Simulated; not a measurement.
## Short convergence ladders for Ti3Ga (P3m1, 8 atoms in the cell)

```
CELL_PARAMETERS angstrom
      5.71530     0.00000     0.00000
     -2.85765     4.94960     0.00000
      0.00000     0.00000     4.64203
ATOMIC_POSITIONS crystal
  Ti 0.17060 0.34120 0.75000
  Ti 0.82940 0.65880 0.25000
  Ti 0.82940 0.17060 0.25000
  Ti 0.17060 0.82940 0.75000
  Ti 0.65880 0.82940 0.75000
  Ti 0.34120 0.17060 0.25000
  Ga 0.66667 0.33333 0.76077
  Ga 0.33333 0.66667 0.25000
```

Base method: PBEsol, default PAW files made with PBE (plane waves).

Base settings: basis.ecutwfc = 30.9 Ry; kpoints.mp_grid.grid = 3 3 3; hamiltonian.xc = pbesol; hamiltonian.pseudopotentials = {kind: paw} (the program's default PAW files); scf.occupations.method = fermi_dirac; scf.occupations.width = 0.0073 Ry.

The count of work is k-points × plane waves × bands × iterations; it is no time. 

**The cutoff for other potential files**

Level: DFT, PBEsol, plane waves, harder PAW files (source: dft) made with PBE.

In this ladder: hamiltonian.pseudopotentials = {kind: paw, source: dft}.

The second cell is the first with its lattice scaled by 0.98.

The mesh stays at the base's, so the ladder's end is converged at best in this setting alone.

The first pressure column holds the program's estimate of the finite-basis (Pulay) stress, which hides part of the cutoff error; the other is without it.

| basis.ecutwfc | free energy less the last step's (meV/atom) | energy of the compressed cell less the first (meV/atom) | pressure (GPa) | pressure without the Pulay estimate (GPa) | largest difference of a force vector from the last step's (eV/Å) | count of work / last |
|---|---|---|---|---|---|---|
| 33.8 Ry | 10501.18 | -30.57 | -6.44 | -585.19 | 0.316 | 0.11 |
| 41.2 Ry | 1621.72 | -4.54 | -5.09 | -115.64 | 0.011 | 0.14 |
| 52.6 Ry | 78.87 | -6.51 | -4.77 | -12.35 | 0.001 | 0.21 |
| 63.6 Ry | 2.80 | -7.31 | -4.75 | -5.11 | 0.000 | 0.31 |
| 75 Ry | 0.36 | -7.31 | -4.74 | -4.75 | 0.000 | 0.39 |
| 90 Ry | 0.24 | -7.31 | -4.74 | -4.75 | 0.000 | 0.52 |
| 112.5 Ry | 0.10 | -7.31 | -4.74 | -4.75 | 0.000 | 0.66 |
| 149.9 Ry | 0.00 | -7.31 | -4.74 | -4.75 | 0.000 | 1.0 |

Coarsest basis.ecutwfc that holds the pressure without the Pulay estimate within 1 GPa of the last step, with all finer ones: 63.6 Ry, at 0.31 of the last step's count of work; the step before is off by 7.6 GPa.

Coarsest basis.ecutwfc that holds the free energy within 0.5 meV/atom of the last step, with all finer ones: 75 Ry, at 0.39 of the last step's count of work; the step before is off by 2.8 meV/atom.

Coarsest basis.ecutwfc that holds the pressure within 0.2 GPa of the last step, with all finer ones: 52.6 Ry, at 0.21 of the last step's count of work; the step before is off by 0.34 GPa.

The energy difference between the two cells stays within 1 meV/atom of the last step's from 52.6 Ry on, the total only from 75 Ry on: much of the error is common to both cells and cancels.

At the lowest cutoff the pressure without the Pulay estimate lies 580 GPa under the last step's, the usual sign of Pulay stress in an incomplete plane-wave basis.

**The density cutoff**

The mesh stays at the base's, so the ladder's end is converged at best in this setting alone.

```tsv
basis.ecutrho_ratio	free energy less the last step's (meV/atom)	pressure (GPa)
2	-4.12	-4.54
3	-0.06	-4.76
4	0.00	-4.76
5	0.00	-4.76
6	0.00	-4.76
8	0.00	-4.76
10	0.00	-4.76
12	0.00	-4.76
16	0.00	-4.76
```

Coarsest basis.ecutrho_ratio that holds the free energy within 2 meV/atom of the last step, with all finer ones: 3; the step before is off by 4.1 meV/atom.

Coarsest basis.ecutrho_ratio that holds the pressure within 0.2 GPa of the last step, with all finer ones: 3; the step before is off by 0.22 GPa.

**The relaxed cell against the cutoff**

On Ti3Ga (P6_3/mmc, 8 atoms in the cell): atoms on their sites.

In this ladder: relax = cell and atoms.

The mesh stays at the base's, so the ladder's end is converged at best in this setting alone.

```tsv
basis.ecutwfc	relaxed volume (Å³/atom)	relaxation steps
18.4 Ry	15.722	24
21.7 Ry	15.722	15
26.1 Ry	15.764	8
30.9 Ry	15.760	6
37.1 Ry	15.761	6
46.3 Ry	15.761	6
61.7 Ry	15.760	6
```

Coarsest basis.ecutwfc that holds the relaxed volume within 0.032 Å³/atom of the last step, with all finer ones: 26.1 Ry; the step before is off by 0.039 Å³/atom.

At the lowest cutoff the cell relaxes to a volume 0.2 % smaller than at the highest. The program relaxes on a stress corrected for the finite basis.

On the base run: the starting cell comes from a database of computed structures (which also holds hypothetical and non-ambient phases and stackings), without a prior relaxation at this level. Its lattice was rescaled by up to half a per cent. One atom was moved a little off its site on purpose. Spin polarisation is off. Without a gap this mesh is coarse (it stands for a supercell whose shortest vector is 14 Å).

Keys are those of the program.
